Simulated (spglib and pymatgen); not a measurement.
Space group P2₁ (No. 4); a = 6.9507 Å, b = 7.1050 Å, c = 9.1497 Å, α = γ = 90.00°, β = 107.88°

```csv
atom,site,symmetry,x,y,z
K,2a,1,0.2429,0.2754,0.9369
Ce,2a,1,0.2682,0.2882,0.4465
Ge,2a,1,0.7177,0.2546,0.3192
Se,2a,1,0.9206,0.2513,0.1548
Se,2a,1,0.4897,0.0295,0.7137
Se,2a,1,0.0749,0.6949,0.4236
Se,2a,1,0.4683,0.0109,0.2719
```

Q: List all atoms of the conventional cell.

A: 14 atoms, in fractional coordinates:

| atom | x | y | z |
|---|---|---|---|
| K | 0.2429 | 0.2754 | 0.9369 |
| K | 0.7571 | 0.7754 | 0.0631 |
| Ce | 0.2682 | 0.2882 | 0.4465 |
| Ce | 0.7318 | 0.7882 | 0.5535 |
| Ge | 0.2823 | 0.7546 | 0.6808 |
| Ge | 0.7177 | 0.2546 | 0.3192 |
| Se | 0.0794 | 0.7513 | 0.8452 |
| Se | 0.9206 | 0.2513 | 0.1548 |
| Se | 0.4897 | 0.0295 | 0.7137 |
| Se | 0.5103 | 0.5295 | 0.2863 |
| Se | 0.0749 | 0.6949 | 0.4236 |
| Se | 0.9251 | 0.1949 | 0.5764 |
| Se | 0.4683 | 0.0109 | 0.2719 |
| Se | 0.5317 | 0.5109 | 0.7281 |

Structure: Materials Project mp-21176, relaxed with DFT. (spglib and pymatgen; tolerance 0.01 Å.)
